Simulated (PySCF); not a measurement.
C4H8O2, charge -1, doublet, at a GFN2-xTB geometry (a state made from the parent by changing its charge; the spin is typed, not shown lowest) (in this run its highest filled SCF level lies above zero, so its values depend strongly on the basis, on diffuse functions most of all); CISD/STO-3G in PySCF.

Input for PySCF:
```python
from pyscf import gto, scf, ci

mol = gto.Mole()
mol.atom = '''
    C     2.018566   -0.975553   -0.247857
    C     1.371323    0.414008   -0.145058
    O     0.139002    0.480805   -0.775635
    C    -1.039960    0.469898    0.156672
    C    -1.972761   -0.645311   -0.306493
    O    -0.813090    0.682527    1.404234
    H     1.369887   -1.709579    0.224018
    H     2.152941   -1.253025   -1.293242
    H     2.988803   -0.983644    0.251236
    H     1.220405    0.669281    0.918793
    H     2.047183    1.162009   -0.598350
    H    -2.933931   -0.536881    0.198288
    H    -1.591866   -1.660113   -0.088147
    H    -2.123722   -0.572958   -1.384964
'''
mol.basis = 'sto-3g'
mol.charge = -1
mol.spin = 1
mol.verbose = 4
mol.build()

mf = scf.UHF(mol)
mf.kernel()

myci = ci.CISD(mf)
myci.kernel()
print('E(CISD) = %.10f' % myci.e_tot)
```

### Question
What does PySCF print? Leave out banner, timings and long lists.

### Answer

```
PySCF version 2.14.0

[INPUT] verbose = 4
[INPUT] num. atoms = 14
[INPUT] num. electrons = 49
[INPUT] charge = -1
[INPUT] spin (= nelec alpha-beta = 2S) = 1
[INPUT] symmetry False subgroup None
[INPUT] Mole.unit = angstrom
[INPUT] Symbol           X                Y                Z      unit          X                Y                Z       unit  Magmom
[INPUT]  1 C      2.018566000000  -0.975553000000  -0.247857000000 AA    3.814536904359  -1.843527989998  -0.468381848056 Bohr   0.0
[INPUT]  2 C      1.371323000000   0.414008000000  -0.145058000000 AA    2.591424898317   0.782361733379  -0.274119892177 Bohr   0.0
[INPUT]  3 O      0.139002000000   0.480805000000  -0.775635000000 AA    0.262675710767   0.908589769322  -1.465737722627 Bohr   0.0
[INPUT]  4 C     -1.039960000000   0.469898000000   0.156672000000 AA   -1.965239580503   0.887978526481   0.296067171388 Bohr   0.0
[INPUT]  5 C     -1.972761000000  -0.645311000000  -0.306493000000 AA   -3.727977999223  -1.219461055169  -0.579187829096 Bohr   0.0
[INPUT]  6 O     -0.813090000000   0.682527000000   1.404234000000 AA   -1.536517414623   1.289789102621   2.653617674802 Bohr   0.0
[INPUT]  7 H      1.369887000000  -1.709579000000   0.224018000000 AA    2.588711251602  -3.230636098308   0.423332666973 Bohr   0.0
[INPUT]  8 H      2.152941000000  -1.253025000000  -1.293242000000 AA    4.068468852347  -2.367874077233  -2.443873192785 Bohr   0.0
[INPUT]  9 H      2.988803000000  -0.983644000000   0.251236000000 AA    5.648019110278  -1.858817764072   0.474767232631 Bohr   0.0
[INPUT] 10 H      1.220405000000   0.669281000000   0.918793000000 AA    2.306231211050   1.264757790375   1.736267135168 Bohr   0.0
[INPUT] 11 H      2.047183000000   1.162009000000  -0.598350000000 AA    3.868615196865   2.195878764280  -1.130717626634 Bohr   0.0
[INPUT] 12 H     -2.933931000000  -0.536881000000   0.198288000000 AA   -5.544326058371  -1.014558051483   0.374710013788 Bohr   0.0
[INPUT] 13 H     -1.591866000000  -1.660113000000  -0.088147000000 AA   -3.008190767007  -3.137158905830  -0.166573688702 Bohr   0.0
[INPUT] 14 H     -2.123722000000  -0.572958000000  -1.384964000000 AA   -4.013252944714  -1.082733700879  -2.617202652382 Bohr   0.0

nuclear repulsion = 242.153786333031
number of shells = 26
number of NR pGTOs = 114
number of NR cGTOs = 38
basis = sto-3g
ecp = {}

******** <class 'pyscf.scf.uhf.UHF'> ********
method = UHF
initial guess = minao
damping factor = 0
level_shift factor = 0
DIIS = <class 'pyscf.scf.diis.CDIIS'>
diis_start_cycle = 1
diis_space = 8
diis_damp = 0
SCF conv_tol = 1e-09
SCF conv_tol_grad = None
SCF max_cycles = 50
direct_scf = True
direct_scf_tol = 1e-13
number electrons alpha = 25  beta = 24
Set gradient conv threshold to 3.16228e-05
init E= -302.627859030912

cycle= 1 E= -301.551958595744  delta_E= 1.08  |g|= 0.467  |ddm|= 3.26
cycle= 2 E= -301.719561720191  delta_E= -0.168  |g|= 0.178  |ddm|= 0.878
cycle= 3 E= -301.740023063114  delta_E= -0.0205  |g|= 0.0481  |ddm|= 0.266
cycle= 4 E= -301.743824280707  delta_E= -0.0038  |g|= 0.0251  |ddm|= 0.116
cycle= 5 E= -301.74513096073  delta_E= -0.00131  |g|= 0.0168  |ddm|= 0.0639
cycle= 6 E= -301.746314653981  delta_E= -0.00118  |g|= 0.0113  |ddm|= 0.0811
cycle= 7 E= -301.7470263412  delta_E= -0.000712  |g|= 0.00446  |ddm|= 0.0935
cycle= 8 E= -301.747113417878  delta_E= -8.71e-05  |g|= 0.00169  |ddm|= 0.0332
cycle= 9 E= -301.747122786332  delta_E= -9.37e-06  |g|= 0.000796  |ddm|= 0.00893
cycle= 10 E= -301.74712488724  delta_E= -2.1e-06  |g|= 0.000312  |ddm|= 0.00409
cycle= 11 E= -301.747125220775  delta_E= -3.34e-07  |g|= 0.000126  |ddm|= 0.00178
cycle= 12 E= -301.74712527074  delta_E= -5e-08  |g|= 5.31e-05  |ddm|= 0.000618
cycle= 13 E= -301.747125280265  delta_E= -9.53e-09  |g|= 3.13e-05  |ddm|= 0.000296
cycle= 14 E= -301.747125284436  delta_E= -4.17e-09  |g|= 1.73e-05  |ddm|= 0.00017
cycle= 15 E= -301.747125285984  delta_E= -1.55e-09  |g|= 7.71e-06  |ddm|= 0.000138
cycle= 16 E= -301.747125286267  delta_E= -2.83e-10  |g|= 2.89e-06  |ddm|= 5.65e-05
Extra cycle  E= -301.747125286284  delta_E= -1.63e-11  |g|= 1.99e-06  |ddm|= 6.37e-06
converged SCF energy = -301.747125286284  <S^2> = 0.75853782  2S+1 = 2.0085197

******** <class 'pyscf.ci.ucisd.UCISD'> ********
CISD nocc = (np.int64(25), np.int64(24)), nmo = (38, 38)
max_cycle = 50
direct = 0
conv_tol = 1e-09
max_cycle = 50
max_space = 12
lindep = 0
nroots = 1
Init t2, MP2 energy = -0.266753447442751
UCISD converged
E(UCISD) = -302.0476545249732  E_corr = -0.300529238689669
E(CISD) = -302.0476545250
```
